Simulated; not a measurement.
dichlorodifluoromethane (CCl₂F₂), singlet, geometry from GFN2-xTB, with bond 1-2 at 3.0 times its length; PBE/STO-3G run with an electronic-structure code.

The program was given this input:
Input for the program:
```yaml
crystal:
  periodic: [false, false, false]
  atoms:
    - {symbol: F, position_ang: [-0.17159235, -2.87549501, -3.05967911]}
    - {symbol: C, position_ang: [-0.02772612, -0.33888056, 0.01794289]}
    - {symbol: F, position_ang: [-0.10865886, -1.06866927, 1.12722657]}
    - {symbol: Cl, position_ang: [-1.40522901, 0.77404077, -0.06366532]}
    - {symbol: Cl, position_ang: [1.51260667, 0.53837542, -0.00582389]}
basis:
  gaussian:
    orbitals: STO-3G
hamiltonian:
  xc: pbe
```

The log (banner, timings and long lists left out):

```
Functional definition: PBE
400 factors; integrals over basis functions are off by at most 3.5e-5 eV
mean field evaluation 1: about -31109.0311 eV, gradient 3.6e1 eV
mean field evaluation 2: about -30325.1039 eV, gradient 2.3e1 eV
mean field evaluation 4: about -31072.0541 eV, gradient 8.7e1 eV
mean field evaluation 8: about -31127.5291 eV, gradient 1.1e0 eV
mean field evaluation 16: about -31127.5175 eV, gradient 1.8e-5 eV
mean field evaluation 32: about -31127.4525 eV, gradient 9.0e-2 eV
mean field evaluation 64: about -31127.4791 eV, gradient 2.2e0 eV
mean field -31127.51754819 eV, -1143.9151709067 hartree, gradient 2.4e-6 eV, S^2 0.000000; 4 other end points of the search recorded, 0 dependent functions left out
reference -31127.51756268 eV, -1143.9151714391 hartree; 29, 29 occupied and 4, 4 virtual orbitals, 400 factors
Total energy: -31127.51756268 eV, -1143.9151714391 hartree
```
